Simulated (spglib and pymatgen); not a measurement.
Space group Ama2 (No. 40); a = 7.499 Å, b = 18.423 Å, c = 5.525 Å, α = β = γ = 90.00°

```json
[
 {"atom": "Na", "site": "4b", "symmetry": "m..", "x": "0.7500", "y": "0.1810", "z": "0.0072"},
 {"atom": "Nb", "site": "4b", "symmetry": "m..", "x": "0.2500", "y": "0.1119", "z": "0.7519"},
 {"atom": "Cu", "site": "4b", "symmetry": "m..", "x": "0.2500", "y": "0.1058", "z": "0.2523"},
 {"atom": "Cu", "site": "4a", "symmetry": "..2", "x": "0.0000", "y": "0.0000", "z": "0.7294"},
 {"atom": "S", "site": "4b", "symmetry": "m..", "x": "0.2500", "y": "0.0060", "z": "0.9864"},
 {"atom": "S", "site": "8c", "symmetry": "1", "x": "0.0001", "y": "0.3930", "z": "0.0063"},
 {"atom": "S", "site": "4b", "symmetry": "m..", "x": "0.2500", "y": "0.2101", "z": "0.0082"}
]
```

Q: What layers does a cut along (100) meet, and what is the surface unit cell?

A: Surface mesh 5.525 Å × 9.617 Å, angle 106.7°, area 50.90 Å². The stacking repeats (up to a lateral shift) every 7.499 Å. Layers (atoms within 0.1 Å grouped), per mesh:

| layer | height (Å) | atoms | gap to next (Å) |
|---|---|---|---|
| 1 | 0.00 | Cu Na Nb S2 | 1.87 |
| 2 | 1.87 | S2 Cu | 1.87 |
| 3 | 3.75 | Cu Na Nb S2 | 1.87 |
| 4 | 5.62 | S2 Cu | 1.87 |

Structure: Materials Project mp-1189564, relaxed with DFT. Worked out with spglib and pymatgen to 0.01 Å.
